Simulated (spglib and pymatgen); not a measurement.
Space group Fddd, origin choice 1 (No. 70); a = 5.5121 Å, b = 9.4149 Å, c = 18.6489 Å, α = 90.00°, β = 90.00°, γ = 90.00°

| atom | site | symmetry | x | y | z |
|---|---|---|---|---|---|
| V | 16g | ..2 | 0.0000 | 0.0000 | 0.3722 |
| Sn | 16f | .2. | 0.0000 | 0.3341 | 0.0000 |
| Sn | 16g | ..2 | 0.0000 | 0.0000 | 0.0842 |

Problem. How many optical modes are there at Γ, of which symmetry, and which show in IR and Raman spectra?

Solution. Point group mmm, 12 atoms in the primitive cell, 36 modes. Γ = 3Ag + 4B1g + 5B2g + 6B3g + 3Au + 4B1u + 5B2u + 6B3u. Acoustic: B1u + B2u + B3u. IR active: 3B1u + 4B2u + 5B3u. Raman active: 3Ag + 4B1g + 5B2g + 6B3g. Silent: 3Au. (Labels as in phonopy's character tables, standard setting.)

Problem. Can this crystal be polar, piezoelectric or chiral, and how many independent tensor components has it?

Solution. 
```
Item                                                                                    Value
------------------------  -------------------------------------------------------------------
Point group                                                                               mmm
Centre of inversion                                                                       yes
Chiral (Sohncke) group                                                                     no
Spontaneous polarisation                                                            forbidden
Dielectric tensor                                       3 independent; non-zero ε11, ε22, ε33
Piezoelectric tensor                                                                 all zero
Elastic tensor            9 independent; non-zero C11, C12, C13, C22, C23, C33, C44, C55, C66
```

(Cartesian frame: a along x, b in the xy plane; Voigt indices.)

The structure is the DFT-relaxed one (GGA, GGA+U or r2SCAN) of Materials Project entry mp-20887. Analysis: spglib and pymatgen, 0.01 Å.
